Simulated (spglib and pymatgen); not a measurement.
The cell below is in an arbitrary setting: basis, origin, orientation and order of atoms are not standard.

```yaml
crystal:
  lattice:
    - [5.89921, -5.95661, 0.00000]
    - [-5.89921, 0.00000, 0.00000]
    - [6.26798, 0.00000, -7.84645]
  atoms:
    - { symbol: Mn, position: [0.39134, 0.01661, 0.44707] }
    - { symbol: Mn, position: [0.89134, 0.39987, 0.93633] }
    - { symbol: Na, position: [0.89134, 0.04416, 0.16022] }
    - { symbol: Na, position: [0.39134, 0.37232, 0.22318] }
    - { symbol: O, position: [0.16268, 0.56613, 0.36523] }
    - { symbol: O, position: [0.62000, 0.02345, 0.36523] }
    - { symbol: O, position: [0.12000, 0.85035, 0.01817] }
    - { symbol: O, position: [0.89134, 0.19761, 0.00346] }
    - { symbol: O, position: [0.66268, 0.39303, 0.01817] }
    - { symbol: O, position: [0.39134, 0.21887, 0.37994] }
    - { symbol: O, position: [0.39134, 0.22914, 0.66177] }
    - { symbol: O, position: [0.89134, 0.18734, 0.72163] }
    - { symbol: Rb, position: [0.89134, 0.63801, 0.67764] }
    - { symbol: Rb, position: [0.39134, 0.77847, 0.70576] }
    - { symbol: Rb, position: [0.39134, 0.65649, 0.01817] }
    - { symbol: Rb, position: [0.89134, 0.75999, 0.36523] }
```

Problem. Determine the space group and list the independent atoms.

Solution. Monoclinic, point group 2/m, Pearson symbol mP16; the primitive cell holds 16 atoms. Sites, in one of the equivalent choices of origin:

Space group P2₁/m (No. 11); a = 5.899 Å, b = 5.957 Å, c = 7.855 Å, α = γ = 90.00°, β = 92.69°

```json
[
 {"atom": "Rb", "site": "2e", "symmetry": "m", "x": "0.1282", "y": "0.2500", "z": "0.1735"},
 {"atom": "Rb", "site": "2e", "symmetry": "m", "x": "0.6938", "y": "0.2500", "z": "0.4859"},
 {"atom": "Na", "site": "2e", "symmetry": "m", "x": "0.3826", "y": "0.7500", "z": "0.0315"},
 {"atom": "Mn", "site": "2e", "symmetry": "m", "x": "0.1970", "y": "0.2500", "z": "0.7446"},
 {"atom": "O", "site": "4f", "symmetry": "1", "x": "0.3370", "y": "0.0213", "z": "0.8265"},
 {"atom": "O", "site": "2e", "symmetry": "m", "x": "0.1992", "y": "0.2500", "z": "0.5299"},
 {"atom": "O", "site": "2e", "symmetry": "m", "x": "0.0724", "y": "0.7500", "z": "0.1882"}
]
```

The structure is the DFT-relaxed one (GGA, GGA+U or r2SCAN) of Materials Project entry mp-18873. (spglib and pymatgen; tolerance 0.01 Å.)
